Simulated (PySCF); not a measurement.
Gas-phase reaction: 3 H3SiNH2 + 3 C4H8 (isobutene) ⇌ 3 CH3NH2 + 3 CH3SiH3 + 2 C3H3 (propargyl)

Energies from PySCF (xtb for GFN2), thermal terms from the rigid-rotor harmonic-oscillator model, ideal gas at 1 bar. † marks an energy on the PBE0/def2-TZVP geometry and frequencies; other levels use their own. CCSD(T) freezes the core. Open shells (unrestricted): C3H3 (propargyl) (multiplicity 2); the rest are closed-shell singlets. GFN2 has no spin-polarisation term. H3SiNH2: computed as isolated molecules; such fragments, hydroxides, amides, oligomers or adducts are transient or little studied in the gas. CCSD(T) isn't extrapolated to the basis-set limit. The harmonic model lacks anharmonicity and excited electronic states, which grow with temperature; levels with a mode under 35 cm⁻¹ are left out. Internal rotation in H3SiNH2, C4H8 (isobutene), CH3NH2, CH3SiH3 is treated as a harmonic vibration of one conformer, which makes the entropy rough. Warning, large T1 diagnostic: C3H3 (propargyl) (CCSD(T)/def2-SVP†). Warning, spin contamination: C3H3 (propargyl) (CCSD(T)/def2-SVP†).

| level | ΔE electronic, kJ | ΔH°(298 K), kJ | ΔS°(298 K), J/K | ΔG°(1000 K), kJ |
|---|---|---|---|---|
| CCSD(T)/def2-SVP† | 767 | 733 | 333 | 401 |
| GFN2-xTB | 918 | 885 | 329 | 557 |
| M06-2X/def2-TZVP† | 789 | 755 | 333 | 422 |
| PBE/def2-TZVP† | 724 | 690 | 333 | 358 |
| PBE0/def2-QZVP† | 749 | 716 | 333 | 383 |
| PBE0/def2-SVP† | 754 | 720 | 333 | 388 |
| ωB97M-V/def2-TZVP† | 780 | 747 | 333 | 414 |
ΔH° is lowest at PBE/def2-TZVP† and highest at GFN2-xTB. No reference value is set beside these.
